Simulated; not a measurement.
C3H9O, charge +1, singlet, at a GFN2-xTB geometry. Base run: MP2/STO-3G run with an electronic-structure code.

The input:
Input for the program:
```yaml
crystal:
  periodic: [false, false, false]
  atoms:
    - {symbol: O, position_ang: [0.08715392, 1.33685572, -0.19631696]}
    - {symbol: C, position_ang: [-0.00283550, -0.06602501, 0.39656215]}
    - {symbol: H, position_ang: [0.92922117, 1.77037076, 0.05471356]}
    - {symbol: H, position_ang: [0.00850047, 0.04352489, 1.48508442]}
    - {symbol: C, position_ang: [-1.31246006, -0.63431421, -0.08968521]}
    - {symbol: C, position_ang: [1.21739225, -0.80065399, -0.09929074]}
    - {symbol: H, position_ang: [-1.33230123, -0.68098198, -1.17526157]}
    - {symbol: H, position_ang: [1.22274367, -0.84897819, -1.18496275]}
    - {symbol: H, position_ang: [-2.16080137, -0.05243261, 0.26311362]}
    - {symbol: H, position_ang: [2.13726122, -0.33503360, 0.24679442]}
    - {symbol: H, position_ang: [-1.42698001, -1.64464911, 0.29232962]}
    - {symbol: H, position_ang: [1.20152459, -1.81747536, 0.28234952]}
    - {symbol: H, position_ang: [-0.68898007, 1.87676876, 0.06085766]}
basis:
  gaussian:
    orbitals: STO-3G
total_charge: 1
magnetization: {spin_polarized: false}
correlation: {method: mp2}
```

The base run was repeated with changes; each row names its change, and settings that it needs were set with it.

```
change                        ΔE vs base (kcal/mol)  SCF-reference <S^2>
----------------------------  ---------------------  -------------------
base                                          0.000                0.000
charge = 2; multiplicity = 4                  643.5                3.764
charge = 1; multiplicity = 3                  272.7                2.011
charge = 3; multiplicity = 1                  971.2                0.000
reference = unrestricted                      0.000                0.000
charge = 0; multiplicity = 2                  55.30                0.768
charge = 1; multiplicity = 5                  559.2                6.014
charge = 2; multiplicity = 2                  401.0                0.764
```

All states are at the same geometry, so the differences are vertical. Another spin state of an ion may lie lower. Anions depend strongly on diffuse functions, and one that lies above the neutral species isn't bound at this level. A row whose <S^2> is well above S(S+1) is a mixture of spin states.
